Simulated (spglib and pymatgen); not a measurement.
## Bi$_{2}$S$_{3}$: a form to analyse

Space group Pnma (No. 62); a = 11.5936 Å, b = 3.9978 Å, c = 11.1606 Å, α = β = γ = 90.00°

| atom | site | symmetry | x | y | z |
|---|---|---|---|---|---|
| Bi | 4c | .m. | 0.0175 | 0.2500 | 0.3263 |
| Bi | 4c | .m. | 0.1565 | 0.7500 | 0.0326 |
| S | 4c | .m. | 0.0482 | 0.2500 | 0.8713 |
| S | 4c | .m. | 0.1216 | 0.7500 | 0.4435 |
| S | 4c | .m. | 0.2106 | 0.2500 | 0.1913 |

Question: Which lines does a powder of this crystal give with Cu Kα radiation (λ = 1.54184 Å)?

Answer: Simulated powder pattern, Cu Kα, λ = 1.54184 Å (kinematic, ideal powder, no thermal factors, no anomalous dispersion; the 30 strongest lines at most, above 1 %, up to 2θ = 90°):

| 2θ (°) | d (Å) | I/Imax (%) | hkl |
|---|---|---|---|
| 15.28 | 5.797 | 31 | (200) |
| 17.24 | 5.144 | 28 | (201) |
| 22.11 | 4.020 | 50 | (202) |
| 23.64 | 3.764 | 29 | (011) |
| 24.37 | 3.652 | 98 | (301) |
| 24.87 | 3.580 | 51 | (111) |
| 25.14 | 3.542 | 85 | (103) |
| 27.09 | 3.291 | 23 | (210) |
| 28.27 | 3.157 | 43 | (211) |
| 28.52 | 3.129 | 100 | (112) |
| 31.56 | 2.835 | 88 | (212) |
| 32.89 | 2.723 | 31 | (013) |
| 33.81 | 2.651 | 26 | (113) |
| 34.88 | 2.572 | 46 | (402) |
| 36.11 | 2.487 | 18 | (312) |
| 38.36 | 2.347 | 26 | (410) |
| 39.23 | 2.296 | 40 | (411) |
| 42.48 | 2.128 | 19 | (214) |
| 45.37 | 1.999 | 37 | (020) |
| 46.10 | 1.969 | 62 | (314) |
| 46.60 | 1.949 | 32 | (015) |
| 47.01 | 1.933 | 20 | (305) |
| 47.03 | 1.932 | 15 | (600) |
| 51.78 | 1.766 | 21 | (513) |
| 52.17 | 1.753 | 27 | (321) |
| 52.57 | 1.741 | 25 | (123) |
| 52.61 | 1.740 | 16 | (610) |
| 58.48 | 1.578 | 21 | (422) |
| 65.00 | 1.435 | 15 | (217) |
| 71.55 | 1.319 | 21 | (417) |

Structure: Materials Project mp-22856, relaxed with DFT. Analysis: spglib and pymatgen, 0.01 Å.
